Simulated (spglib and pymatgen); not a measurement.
Space group Imm2 (No. 44); a = 3.8727 Å, b = 11.4902 Å, c = 5.3801 Å, α = 90.00°, β = 90.00°, γ = 90.00°

| atom | site | symmetry | x | y | z |
|---|---|---|---|---|---|
| Cu | 4d | m.. | 0.0000 | 0.1709 | 0.0092 |
| Sn | 2b | mm2 | 0.5000 | 0.0000 | 0.4803 |
| S | 4d | m.. | 0.5000 | 0.1762 | 0.2367 |
| S | 2a | mm2 | 0.0000 | 0.0000 | 0.7779 |

**Question.** List the spots of the zero-order Laue zone for the beam along [100].

**Answer.** one of each Friedel pair, out to 0.56 1/Å (kinematic intensities, thin crystal, no double diffraction; above 0.5 % of the strongest):

```tsv
hkl	g (1/Å)	d (Å)	I (%)
020	0.174	5.745	3.1
011	0.205	4.872	3.6
0 1 -1	0.205	4.872	3.6
031	0.320	3.120	100
0 3 -1	0.320	3.120	100
040	0.348	2.873	8.4
002	0.372	2.690	4.7
022	0.410	2.436	6.3
0 2 -2	0.410	2.436	6.3
051	0.473	2.113	1.5
0 5 -1	0.473	2.113	1.5
042	0.509	1.964	2.7
0 4 -2	0.509	1.964	2.7
060	0.522	1.915	90
013	0.564	1.772	4.5
0 1 -3	0.564	1.772	4.5
```

Structure: Materials Project mp-1225832, relaxed with DFT. By spglib and pymatgen, symprec 0.01 Å.
